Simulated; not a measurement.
# The 1T-SnTe2 bilayer (AA) between two gates, part 3 of 3

How do the bands of the 1T-SnTe2 bilayer (AA) follow a displacement field between two gates?

Plane-wave DFT, PBE-D3(BJ), built-in PAW.

So far. Step 7 (Gated layer, displacement field 3.62 V/nm): There is no gap.

## (8) Gated layer, displacement field -1.81 V/nm

Contents of input.yaml:

```yaml
crystal:
  lattice:
    - [4.1699288718, 0.0, 0.0]
    - [-2.0849644359, 3.6112643349, 0.0]
    - [0.0, 0.0, 48.685935422]
  atoms:
    - { symbol: Te, position: [0.6666666667, 0.3333333333, 0.4036073217] }
    - { symbol: Sn, position: [0.0, 0.0, 0.4391702397] }
    - { symbol: Te, position: [0.3333333333, 0.6666666667, 0.4767297923] }
    - { symbol: Te, position: [0.6666666667, 0.3333333333, 0.5232702077] }
    - { symbol: Sn, position: [0.0, 0.0, 0.5608297603] }
    - { symbol: Te, position: [0.3333333333, 0.6666666667, 0.5963926783] }
  periodic: [true, true, false]
  symmetry: { detect: true }
kpoints:
  mp_grid: { grid: [24, 24, 1] }
  band_path:
    path: [[0, 0, 0], [0.5, 0, 0], [0.33333333, 0.33333333, 0], [0, 0, 0]]
    npoints: 16
hamiltonian:
  xc: pbe
  dispersion: d3bj
scf:
  occupations: { method: fermi_dirac, width: 0.02585 }
  convergence: { dr2_threshold: 1.0e-10 }
output:
  forces: true
  eigenvalues: true
  dos: { projected: true, e_range: [-3, 3], de: 0.01 }
  write_potential: true
  write_density: true
  volumetric_format: npy
  elf: true
external_charges:
  - { charge: 0, barrier: 10, axis: 3, height: 32.536, sigma: 0.25 }
  - { charge: 0.015059, axis: 3, height: 34.036, sigma: 0.5 }
  - { charge: 0, barrier: 10, axis: 3, height: 16.15, sigma: 0.25 }
  - { charge: -0.015059, axis: 3, height: 14.65, sigma: 0.5 }
```

Run with:

```
> dft run input.yaml --threads 4 --pin off --max-ram 8192MiB --backend cpu --events-out ev --progress --plain --runs-dir out
```

Numbers of over 12 decimals in the logs are rounded to 6 here.

Output:

```text
[...]
Crystal: 6 atoms, lattice volume = 733.148 Å³
Basis set: ecut = 420 eV, 14149 PW (Γ), exchange–correlation on 60×60×720 points (8 copies of the dense FFT grid, shifted against one another)
Bands: 56, of which v1, the nominal top of the filled ones, is band 46 counted from 1 (45 counted from 0)
Symmetry: 6 space group operations
k-points: 61 of 576 (time reversal used)
[...]
--- Band table (eV; the first three rows and the last of 61) ---
  k-point 0: bands = [... 42 lower, -5.4710, -5.4710, -5.1008, -5.1008, -4.5419, -3.6535, -2.6710, -2.2534, ... 6 higher]
  k-point 1: bands = [... 42 lower, -5.5781, -5.4748, -5.2339, -5.0728, -4.3248, -3.6061, -2.5579, -2.4079, ... 6 higher]
  k-point 2: bands = [... 42 lower, -5.5548, -5.4933, -5.3177, -5.0152, -3.9518, -3.6777, -2.4661, -2.1229, ... 6 higher]
  k-point 60: bands = [... 42 lower, -6.9455, -6.9328, -5.3497, -5.2640, -5.2532, -3.7433, -1.4973, -1.4793, ... 6 higher]
[key lines of the parts left out:]
SCF converged after 11 iterations
Free energy (F): -39970.861307 eV
Fermi energy:    -4.879532 eV
```

It took 90 s on 4 threads of Intel Xeon Platinum 8375C at 2.90GHz (Ice Lake), shared host; peak memory 2.7 GiB; 5.9 min of CPU time.

The density of states has structure finer than the step of the table below, so its rows give means over 0.1 eV, whole bins alone (the curve runs from -3 to 1.99 eV). Peaks (eV: height): -2.29: 11.8, -2.23: 9.25, -2.01: 12.0, -1.59: 8.32, -1.08: 8.66, -0.40: 13.2, 0.44: 6.73.

Table of density of states by energy, zero at the Fermi level; means over each step:

energy (eV), density of states (states/eV a cell) and a bar:
```
     -2.9        4.3 ##############
     -2.8        4.4 ##############
     -2.7        4.3 #############
     -2.6        4.1 #############
     -2.5        4.2 #############
     -2.4        4.5 ##############
     -2.3        7.7 ########################
     -2.2        6.5 ####################
     -2.1        5.8 ##################
     -2.0        8.1 #########################
     -1.9        4.6 ##############
     -1.8        4.1 #############
     -1.7        4.0 #############
     -1.6        5.2 ################
     -1.5        3.1 ##########
     -1.4        4.7 ###############
     -1.3        5.1 ################
     -1.2        4.6 ##############
     -1.1        5.4 #################
     -1.0        3.3 ##########
     -0.9        3.3 ##########
     -0.8        4.8 ###############
     -0.7        3.4 ###########
     -0.6        2.6 ########
     -0.5        2.0 ######
     -0.4        9.6 ##############################
     -0.3        4.4 ##############
     -0.2        3.9 ############
     -0.1        3.5 ###########
      0.0        3.0 #########
      0.1        2.7 ########
      0.2        2.0 ######
      0.3        2.9 #########
      0.4        4.5 ##############
      0.5        4.0 #############
      0.6        3.9 ############
      0.7        2.8 #########
      0.8        2.5 ########
      0.9        2.5 ########
      1.0        3.7 ############
      1.1        3.4 ###########
      1.2        1.8 ######
      1.3        1.8 ######
      1.4        0.1 
      1.5        0.0
```

There is no gap.

## (9) The series together

This step: plane-wave DFT, PBE-D3(BJ), built-in PAW; response to a displacement field between two gates.

The potential behind each gate is read from every run and counted from the uncharged case.

Numbers from this step:

```yaml
electrostatic_distance_between_the_gates: 7.579 Å
geometric_distance_between_the_gates: 19.39 Å
```

Electron's potential behind the upper gate less behind the lower, less the value without field. The step of the electron's potential energy between the gates by displacement field D/eps0:

```tsv
displacement field D/eps0 (V/nm)	step of the electron's potential energy between the gates (eV)
-1.81	-1.37
0.00	0
0.90	0.686
1.81	1.37
2.71	2.06
3.62	2.74
```

By hand: 3.62 V/nm over the 19.39 Å between the sheets would give 7.02 V in vacuum; the run has 2.74 V, as over 7.58 Å.

## (10) The same run with other settings

This step: plane-wave DFT, PBE-D3(BJ), built-in PAW.

A run with a changed input: it repeats the earlier run at 0.905 V/nm with scf.mixing.algorithm to anderson, scf.mixing.beta to 0.2 and scf.mixing.ndim to 16.

input.yaml, the sections that differ from step 8:

```yaml
scf:
  occupations: { method: fermi_dirac, width: 0.02585 }
  convergence: { dr2_threshold: 1.0e-10 }
  mixing: { algorithm: anderson, beta: 0.2, ndim: 16 }
output:
  forces: true
  eigenvalues: true
  write_potential: true
  write_density: true
  volumetric_format: npy
external_charges:
  - { charge: 0, barrier: 10, axis: 3, height: 32.536, sigma: 0.25 }
  - { charge: -0.007529, axis: 3, height: 34.036, sigma: 0.5 }
  - { charge: 0, barrier: 10, axis: 3, height: 16.15, sigma: 0.25 }
  - { charge: 0.007529, axis: 3, height: 14.65, sigma: 0.5 }
# crystal, kpoints, hamiltonian: as in step 8
```

Output:

```text
[...]
Crystal: 6 atoms, lattice volume = 733.148 Å³
Basis set: ecut = 420 eV, 14149 PW (Γ), exchange–correlation on 60×60×720 points (8 copies of the dense FFT grid, shifted against one another)
Bands: 56, of which v1, the nominal top of the filled ones, is band 46 counted from 1 (45 counted from 0)
Symmetry: 6 space group operations
k-points: 61 of 576 (time reversal used)
[...]
SCF iter  15: F=-39970.868476 eV  HF=-39970.868476 eV  |F-HF|=2.87e-9  |Δ(HF+E_count)|=   2.31e-9  Δρ=9.00e-8  dr2=6.42e-11  ethr=1.00e-12  ⟨swp⟩=15.5  Hψ=25808  notcnv=0
SCF 1 converged in 15 iterations: F = -39970.868476 eV  dr2 = 6.42e-11
[...]
SCF converged after 15 iterations
Stability not checked: this state was not tested for a lower state beside it, because the mixer in use, unlike msr1, does not test its closes by its own steps (another_mixer; see scf.mixing.algorithm and scf.lower_state_search)
Free energy (F): -39970.868476 eV
[...]
Internal energy: -39970.862138 eV  (E = F + TS)
E sigma→0 (E₀):  -39970.865307 eV
Entropy (-TS):   -0.006338 eV (-1.056 meV/atom)
Fermi energy:    -4.877973 eV
[...]
--- Forces (eV/Å), atoms and charges each counted from 1 ---
  atom   1  Te     0.00000000     0.00000000     0.02487371
  atom   2  Sn     0.00000000     0.00000000     0.02952117
  atom   3  Te    -0.00000000    -0.00000000    -0.02929857
  atom   4  Te     0.00000000     0.00000000     0.02099441
  atom   5  Sn     0.00000000    -0.00000000    -0.00619744
  atom   6  Te    -0.00000000    -0.00000000    -0.03819811
  external charge   1     0.00000000     0.00000000     0.01514529
  external charge   2     0.00000000     0.00000000    -0.00034094
  external charge   3     0.00000000     0.00000000    -0.01683965
  external charge   4     0.00000000     0.00000000     0.00034016
  max |Σ_I F_I| component, the external charges' with the atoms': 3.33e-8 eV/Å
--- Band table (eV; the first three rows and the last of 61) ---
  k-point 0: bands = [... 42 lower, -5.4697, -5.4697, -5.0994, -5.0994, -4.5402, -3.6520, -2.6694, -2.2518, ... 6 higher]
  k-point 1: bands = [... 42 lower, -5.5767, -5.4734, -5.2325, -5.0714, -4.3232, -3.6046, -2.5561, -2.4064, ... 6 higher]
  k-point 2: bands = [... 42 lower, -5.5534, -5.4918, -5.3161, -5.0137, -3.9499, -3.6764, -2.4643, -2.1213, ... 6 higher]
  k-point 60: bands = [... 42 lower, -6.9408, -6.9345, -5.3481, -5.2598, -5.2544, -3.7418, -1.4909, -1.4819, ... 6 higher]
```

It took 92 s on 4 threads; peak memory 2.4 GiB.

This step gave:

- energy at zero smearing: -39970.8653 eV
- potential beyond the upper barrier and gate, less the barrier, from the Fermi level: 5.221 eV

The electronic bands at the labelled points (eV, zero at the Fermi level):

```tsv
point	band 43	band 44	band 45	band 46	band 47	band 48	band 49	band 50
Γ	-0.59	-0.59	-0.22	-0.22	0.34	1.23	2.21	2.63
halfway	-1.63	-0.94	-0.44	-0.09	0.31	1.01	2.93	3.33
M	-2.10	-1.31	-1.10	-0.27	-0.17	0.38	2.74	3.11
halfway	-2.01	-1.65	-1.17	-0.37	0.46	0.61	3.26	3.46
K	-2.06	-2.06	-0.47	-0.38	-0.38	1.14	3.39	3.40
halfway	-1.51	-1.32	-0.92	0.09	0.73	1.00	3.09	3.18
Γ	-0.59	-0.59	-0.22	-0.22	0.34	1.23	2.21	2.63
```

```tsv
quantity	this run	earlier run	difference
potential beyond the upper barrier and gate, less the barrier, from the Fermi level (eV)	5.221	5.221	0
```

Nothing in the table moves by 0.01 in its unit. The run took 15 SCF cycles against 11.

Of the bands kept, 2 cross the Fermi level on this path.

## (11) A changed input

Another changed input: it repeats the earlier run at 0.905 V/nm with scf.eigensolver.kind to davidson, basis.precision to f64 and kpoints.mp_grid.grid from [24, 24, 1] to [30, 30, 1].

Changes to input.yaml since step 10:

```diff
@@ -15,3 +15,3 @@
 kpoints:
-  mp_grid: { grid: [24, 24, 1] }
+  mp_grid: { grid: [30, 30, 1] }
   band_path:
@@ -25,3 +25,3 @@
   convergence: { dr2_threshold: 1.0e-10 }
-  mixing: { algorithm: anderson, beta: 0.2, ndim: 16 }
+  eigensolver: { kind: davidson }
 output:
@@ -37 +37,3 @@
   - { charge: 0.007529, axis: 3, height: 14.65, sigma: 0.5 }
+basis:
+  precision: f64
```

Output:

```text
[...]
Crystal: 6 atoms, lattice volume = 733.148 Å³
Basis set: ecut = 420 eV, 14149 PW (Γ), exchange–correlation on 60×60×720 points (8 copies of the dense FFT grid, shifted against one another)
Bands: 56, of which v1, the nominal top of the filled ones, is band 46 counted from 1 (45 counted from 0)
Symmetry: 6 space group operations
k-points: 91 of 900 (time reversal used)
[...]
SCF iter  12: F=-39970.868450 eV  HF=-39970.868450 eV  |F-HF|=5.02e-10  |Δ(HF+E_count)|=  9.90e-10  Δρ=6.10e-8  dr2=4.39e-11  ethr=1.06e-12 (applied; sched 1.00e-12)  ⟨swp⟩=3.0  Hψ=10311  notcnv=0
SCF 1 converged in 12 iterations: F = -39970.868450 eV  dr2 = 4.39e-11
[...]
SCF converged after 12 iterations
Free energy (F): -39970.868450 eV
[...]
Internal energy: -39970.861907 eV  (E = F + TS)
E sigma→0 (E₀):  -39970.865178 eV
Entropy (-TS):   -0.006543 eV (-1.090 meV/atom)
Fermi energy:    -4.875292 eV
[...]
--- Forces (eV/Å), atoms and charges each counted from 1 ---
  atom   1  Te     0.00000000     0.00000000     0.02448968
  atom   2  Sn     0.00000000     0.00000000     0.02907269
  atom   3  Te    -0.00000000    -0.00000000    -0.03087921
  atom   4  Te     0.00000000     0.00000000     0.02255428
  atom   5  Sn     0.00000000    -0.00000000    -0.00575890
  atom   6  Te    -0.00000000    -0.00000000    -0.03778203
  external charge   1     0.00000000     0.00000000     0.01515668
  external charge   2     0.00000000     0.00000000    -0.00034094
  external charge   3     0.00000000     0.00000000    -0.01685240
  external charge   4     0.00000000     0.00000000     0.00034016
  max |Σ_I F_I| component, the external charges' with the atoms': 2.62e-9 eV/Å
--- Band table (eV; the first three rows and the last of 91) ---
  k-point 0: bands = [... 42 lower, -5.4711, -5.4711, -5.1007, -5.1007, -4.5414, -3.6534, -2.6707, -2.2531, ... 6 higher]
  k-point 1: bands = [... 42 lower, -5.5712, -5.4733, -5.1881, -5.0821, -4.3929, -3.6168, -2.5872, -2.3963, ... 6 higher]
  k-point 2: bands = [... 42 lower, -5.4829, -5.4241, -5.4094, -5.0389, -4.0966, -3.6197, -2.5196, -2.2646, ... 6 higher]
  k-point 90: bands = [... 42 lower, -6.9422, -6.9358, -5.3495, -5.2612, -5.2558, -3.7430, -1.4923, -1.4833, ... 6 higher]
```

Elapsed: 2.8 min, on 4 threads; peak memory 2.4 GiB; 11 min of CPU time.

This step gave:

```
energy at zero smearing                                                             : -39970.8652 eV
potential beyond the upper barrier and gate, less the barrier, from the Fermi level : 5.218 eV
```

The electronic bands at the labelled points (eV, zero at the Fermi level):

```tsv
point	band 43	band 44	band 45	band 46	band 47	band 48	band 49	band 50
Γ	-0.60	-0.60	-0.23	-0.23	0.33	1.22	2.20	2.62
halfway	-1.63	-0.94	-0.44	-0.09	0.30	1.01	2.93	3.32
M	-2.11	-1.32	-1.10	-0.27	-0.17	0.38	2.73	3.10
halfway	-2.01	-1.65	-1.17	-0.38	0.46	0.60	3.26	3.45
K	-2.07	-2.06	-0.47	-0.39	-0.38	1.13	3.38	3.39
halfway	-1.51	-1.32	-0.93	0.08	0.73	1.00	3.09	3.17
Γ	-0.60	-0.60	-0.23	-0.23	0.33	1.22	2.20	2.62
```

```tsv
quantity	this run	earlier run	difference
potential beyond the upper barrier and gate, less the barrier, from the Fermi level (eV)	5.218	5.221	-0.0027
```

Nothing in the table moves by 0.01 in its unit. The run took 12 SCF cycles against 11.

Of the bands kept, 2 cross the Fermi level on this path.

## (12) Summary of results

| Property | Result |
| --- | --- |
| gap with uncharged gates | none |
| electrostatic distance between the gates | 7.58 Å |
| geometric distance between the gates | 19.4 Å |
| gap at 3.62 V/nm | none |

**Reading.** The stack has no gap, with or without a field of 3.6 V/nm. The layers screen the field: the voltage is that of a vacuum gap 11.8 Å narrower than the real distance. The gates are charged sheets behind model barriers, not atoms. Gaps are the smaller of those on the path and on the mesh; band edges between these points would make them smaller still. Spin-orbit coupling is left out, which matters for the bands of elements this heavy. After relaxation neighbouring layers come as close as 2.3 Å along the normal, so they are bonded in part and no longer a van der Waals stack.

[Logs are printed without paths, hosts, clocks, repeated set-up lines and the standing remarks that a program may print on its own settings, such as how far it seeks lower states.]

[Hosts, paths, dates, database ids (printed as entryN), source tags and the programs' standing remarks are cut or masked in the printed files.]

[Maps of the electrostatic potential energy from the program leave out the sawtooth potential of an applied field or a dipole correction, so their vacuum need not be flat; planar profiles and work functions include it.]
